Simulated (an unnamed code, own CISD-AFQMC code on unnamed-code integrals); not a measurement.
H4GeSi, SMILES `[SiH3][GeH]` (excited triplet) (charge 0, multiplicity 3). This triplet is an excited state, 0.69 eV above the relaxed singlet at the level composite: frozen-core CCSD(T) with HF/cc-pVQZ and the correlation energy extrapolated as X^-3 from cc-pVTZ and cc-pVQZ, plus CCSDT(Q) minus CCSD(T) in cc-pVDZ // PBE0-D3(BJ)/def2-TZVP (unnamed code).

Cartesian coordinates (Å):
```xyz
6

Si    -0.7033     0.0173     0.1028
Ge     1.5103    -0.7075    -0.3107
H     -0.8365     0.6070     1.4622
H     -1.5644    -1.1865     0.0008
H     -1.1342     1.0239    -0.9046
H      2.7280     0.2458    -0.3505
```
Charge 0, spin multiplicity 3.

Frozen-core energies in cc-pVDZ from the unnamed code at a geometry from PBE0-D3(BJ)/def2-TZVP; the HF reference has <S^2> = 2.01 and the T1 diagnostic is 0.011.

```tsv
level	energy (Ha)
HF	-2366.54122
MP2	-2366.72661
CCSD	-2366.76798
CCSD(T)	-2366.77415
```

Q: Estimate the energies of CCSDT, phaseless AFQMC, CISD trial (own CISD-AFQMC code on the unnamed code integrals; ±0.18 mHa) and CCSDT(Q), and give each level's difference from CCSDT(Q).

A: 
```json
[
 {"level": "MP2", "energy (Ha)": "-2366.72661", "difference from CCSDT(Q) (mHa)": "48.78"},
 {"level": "CCSD", "energy (Ha)": "-2366.76798", "difference from CCSDT(Q) (mHa)": "7.41"},
 {"level": "CCSD(T)", "energy (Ha)": "-2366.77415", "difference from CCSDT(Q) (mHa)": "1.24"},
 {"level": "CCSDT", "energy (Ha)": "-2366.77521", "difference from CCSDT(Q) (mHa)": "0.18"},
 {"level": "phaseless AFQMC, CISD trial (own CISD-AFQMC code on the unnamed code integrals; ±0.18 mHa)", "energy (Ha)": "-2366.77549", "difference from CCSDT(Q) (mHa)": "-0.10"},
 {"level": "CCSDT(Q)", "energy (Ha)": "-2366.77539", "difference from CCSDT(Q) (mHa)": "0.00"}
]
```
